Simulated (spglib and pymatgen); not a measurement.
Film: Rb(In3Au2)2, P-6m2 (No. 187), a = b = 8.1892 Å, c = 4.4828 Å, α = β = 90.00°, γ = 120.00°.

Substrate: GaAs, F-43m (No. 216), a = b = c = 5.7502 Å, α = β = γ = 90.00°; face (111).

### Question
Find a small coincidence cell for low-index faces of Rb(In3Au2)2 on GaAs (111), and its misfit.

### Answer
One answer among several that fit: lattice matching after Zur and McGill, cells up to 250 Å², about 3 % in length and 1 % in angle, strain as put on the film; geometry alone, chemistry at the interface ignored.

```tsv
film face	film meshes	substrate meshes	area (Å²)	side 1 (Å)	side 2 (Å)	angle (°)	strain 1 (%)	strain 2 (%)
(001)	1	4	57.3	8.13	8.13	60.0	-0.7	-0.7
(100)	none	–	–	–	–	–	–	–
(110)	none	–	–	–	–	–	–	–
(101)	none	–	–	–	–	–	–	–
```

GaAs: Structure: Materials Project mp-2534, relaxed with DFT.

The structure is the DFT-relaxed one (GGA, GGA+U or r2SCAN) of Materials Project entry mp-568168. (spglib and pymatgen; tolerance 0.01 Å.)
